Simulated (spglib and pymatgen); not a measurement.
Space group I4/m (No. 87); a = b = 11.1801 Å, c = 6.4816 Å, α = β = γ = 90.00°

```tsv
atom	site	symmetry	x	y	z
Rb	2a	4/m..	0.0000	0.0000	0.0000
Na	2b	4/m..	0.0000	0.0000	0.5000
Na	4d	-4..	0.0000	0.5000	0.2500
Li	8h	m..	0.0816	0.2789	0.0000
Li	16i	1	0.2287	0.0952	0.2463
Ti	8h	m..	0.4186	0.2224	0.0000
O	8h	m..	0.3220	0.0909	0.0000
O	16i	1	0.0863	0.1873	0.2664
O	8h	m..	0.1682	0.4277	0.0000
```

Q: Which lines does a powder of this crystal give with Cu Kα radiation (λ = 1.54184 Å)?

A: Simulated powder pattern, Cu Kα, λ = 1.54184 Å (kinematic, ideal powder, no thermal factors, no anomalous dispersion; the 30 strongest lines at most, above 1 %, up to 2θ = 90°):

```tsv
2θ (°)	d (Å)	I/Imax (%)	hkl
15.85	5.590	12	(200)
22.46	3.959	100	(211)+(121)
25.19	3.535	34	(130)+(310)
27.52	3.241	14	(002)
32.00	2.797	6.0	(321)+(231)
32.02	2.795	3.4	(400)
35.92	2.500	47	(240)+(420)
37.65	2.389	87	(132)+(312)
42.78	2.114	20	(341)+(501)
44.30	2.045	6.5	(332)
45.75	1.983	11	(213)+(123)
45.84	1.979	7.8	(422)+(242)
47.42	1.917	3.4	(530)+(350)
51.71	1.768	21	(260)+(620)
54.42	1.686	3.1	(451)+(541)
55.70	1.650	8.8	(532)+(352)
56.82	1.620	11	(004)
57.06	1.614	3.2	(631)+(361)
59.49	1.554	8.2	(343)+(503)
59.57	1.552	4.5	(262)+(622)
63.11	1.473	4.2	(134)+(314)
65.71	1.421	31	(552)+(172)
69.08	1.360	11	(244)+(424)
69.29	1.356	4.7	(181)+(471)
69.31	1.356	4.4	(820)+(280)
70.41	1.337	3.9	(372)+(732)
75.81	1.255	3.0	(215)+(125)
79.45	1.206	3.0	(752)+(572)
80.39	1.194	9.2	(264)+(624)
87.19	1.118	2.9	(10 0 0)+(680)
```

Structure: Materials Project mp-774749, relaxed with DFT. By spglib and pymatgen, symprec 0.01 Å.
